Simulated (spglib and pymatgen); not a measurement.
## ErCl3: a form to analyse

```
ErCl3
1.0
    9.63010     0.00000     0.00000
   -4.81505     8.33991     0.00000
    0.00000     0.00000     3.53264
Er Cl
2 6
Cartesian
  0.00000   5.55994   2.64948
  4.81505   2.77997   0.88316
  0.00000   3.61518   0.88316
  4.81505   4.72473   2.64948
  6.49927   1.80759   2.64948
 -1.68422   6.53232   0.88316
  1.68422   6.53232   0.88316
  3.13083   1.80759   2.64948
```

Q: Compute the reciprocal basis b1, b2, b3 (a_i·b_j = 2π δ_ij).

A: rows in 1/Å:
```
0.6525  0.3767  0.0000
0.0000  0.7534  0.0000
0.0000  0.0000  1.7786
```

Zone volume 0.8743 Å⁻³.

Q: How many irreducible k-points remain of a Γ-centred 6×6×12 mesh, with time reversal?

A: 49 of 432.

Q: Which high-symmetry points and path would a band plot use?

A: This is not unique; one that fits is the path of Hinuma et al. (seekpath, lattice type hP2): Γ–M, M–K, K–Γ, Γ–A, A–L, L–H, H–A, L–M, H–K.

| point | k1 | k2 | k3 |
|---|---|---|---|
| Γ | 0.0000 | 0.0000 | 0.0000 |
| M | 0.5000 | 0.0000 | 0.0000 |
| K | 0.3333 | 0.3333 | 0.0000 |
| A | 0.0000 | 0.0000 | 0.5000 |
| L | 0.5000 | 0.0000 | 0.5000 |
| H | 0.3333 | 0.3333 | 0.5000 |

Coordinates from mp-863029 of the Materials Project (computed, not measured). By spglib and pymatgen, symprec 0.01 Å.
